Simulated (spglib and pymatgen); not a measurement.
Simulated powder pattern, Fe Kα, λ = 1.93735 Å (kinematic, ideal powder, no thermal factors, no anomalous dispersion; the 14 strongest lines at most, above 1 %, up to 2θ = 90°):

| 2θ (°) | I/Imax (%) |
|---|---|
| 28.90 | 50 |
| 29.07 | 100 |
| 35.66 | 3.5 |
| 41.45 | 53 |
| 41.58 | 27 |
| 51.43 | 19 |
| 59.87 | 8.6 |
| 60.26 | 18 |
| 67.91 | 18 |
| 68.19 | 18 |
| 68.28 | 19 |
| 75.52 | 9.5 |
| 75.79 | 20 |
| 79.22 | 3.3 |

Task: Pick the candidate that matches the pattern.
A. WO3, Pm-3m (No. 221), a = b = c = 3.8062 Å, α = β = γ = 90.00°
B. WO3, P6/mmm (No. 191), a = b = 7.4029 Å, c = 3.8064 Å, α = β = 90.00°, γ = 120.00°
C. WO3, P4/nmm, origin choice 1 (No. 129), a = b = 5.3250 Å, c = 3.9445 Å, α = β = γ = 90.00°
D. WO3, P-42₁m (No. 113), a = b = 7.7185 Å, c = 3.8826 Å, α = β = γ = 90.00°

Result: D, WO3, P-42₁m (No. 113), a = b = 7.7185 Å, c = 3.8826 Å, α = β = γ = 90.00°

Other candidates: WO3, DFT-relaxed, Materials Project mp-19390; WO3, DFT-relaxed, Materials Project mp-19443; WO3, DFT-relaxed, Materials Project mp-545665.

Structure: Materials Project mp-2235359, relaxed with DFT. Worked out with spglib and pymatgen to 0.01 Å.
